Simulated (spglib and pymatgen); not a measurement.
Space group Pnma (No. 62); a = 9.356 Å, b = 6.966 Å, c = 12.352 Å, α = β = γ = 90.00°

| atom | site | symmetry | x | y | z |
|---|---|---|---|---|---|
| K | 4c | .m. | 0.4628 | 0.2500 | 0.3311 |
| K | 4c | .m. | 0.1499 | 0.2500 | 0.6005 |
| W | 4c | .m. | 0.2405 | 0.2500 | 0.9275 |
| S | 8d | 1 | 0.1617 | 0.0034 | 0.3538 |
| S | 4c | .m. | 0.0086 | 0.2500 | 0.8981 |
| S | 4c | .m. | 0.2892 | 0.2500 | 0.1013 |

Q: Generate every atomic position in the conventional cell.

A: 28 atoms, in fractional coordinates:

| atom | x | y | z |
|---|---|---|---|
| K | 0.0372 | 0.7500 | 0.8311 |
| K | 0.4628 | 0.2500 | 0.3311 |
| K | 0.5372 | 0.7500 | 0.6689 |
| K | 0.9628 | 0.2500 | 0.1689 |
| K | 0.1499 | 0.2500 | 0.6005 |
| K | 0.3501 | 0.7500 | 0.1005 |
| K | 0.6499 | 0.2500 | 0.8995 |
| K | 0.8501 | 0.7500 | 0.3995 |
| W | 0.2405 | 0.2500 | 0.9275 |
| W | 0.2595 | 0.7500 | 0.4275 |
| W | 0.7405 | 0.2500 | 0.5725 |
| W | 0.7595 | 0.7500 | 0.0725 |
| S | 0.1617 | 0.0034 | 0.3538 |
| S | 0.1617 | 0.4966 | 0.3538 |
| S | 0.3383 | 0.5034 | 0.8538 |
| S | 0.3383 | 0.9966 | 0.8538 |
| S | 0.6617 | 0.0034 | 0.1462 |
| S | 0.6617 | 0.4966 | 0.1462 |
| S | 0.8383 | 0.5034 | 0.6462 |
| S | 0.8383 | 0.9966 | 0.6462 |
| S | 0.0086 | 0.2500 | 0.8981 |
| S | 0.4914 | 0.7500 | 0.3981 |
| S | 0.5086 | 0.2500 | 0.6019 |
| S | 0.9914 | 0.7500 | 0.1019 |
| S | 0.2108 | 0.7500 | 0.6013 |
| S | 0.2892 | 0.2500 | 0.1013 |
| S | 0.7108 | 0.7500 | 0.8987 |
| S | 0.7892 | 0.2500 | 0.3987 |

Structure: Materials Project mp-1211879, relaxed with DFT. Analysis: spglib and pymatgen, 0.01 Å.
